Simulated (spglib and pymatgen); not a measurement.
# La₂ZnSb₄: one structure

A powder of La2ZnSb4 is tetragonal.

Simulated powder pattern, Cu Kα, λ = 1.54184 Å (kinematic, ideal powder, no thermal factors, no anomalous dispersion; the 18 strongest lines at most, above 1 %, up to 2θ = 90°):

```csv
2θ (°),I/Imax (%)
21.84,7.5
25.94,19
26.54,25
28.49,7.0
29.81,33
33.00,33
33.48,100
34.83,7.5
40.73,47
48.74,22
48.93,13
49.28,9.2
53.39,17
54.65,8.1
58.97,16
65.34,18
69.54,23
87.64,7.4
```

**Question.** Assign Miller indices and find the cell.

**Answer.** Centring P, a = b = 4.430 Å, c = 10.303 Å, α = β = γ = 90.00°. Lines: 21.84° (101), 25.94° (003), 26.54° (102), 28.49° (110), 29.81° (111), 33.00° (103), 33.48° (112), 34.83° (004), 40.73° (200), 48.74° (105), 48.93° (203), 49.28° (212), 53.39° (213), 54.65° (204), 58.97° (220), 65.34° (215), 69.54° (312), 87.64° (208). The structure behind the pattern has space group P-4m2 (No. 115); the lines alone need not fix it.

Structure: Materials Project mp-1223048, relaxed with DFT. By spglib and pymatgen, symprec 0.01 Å.
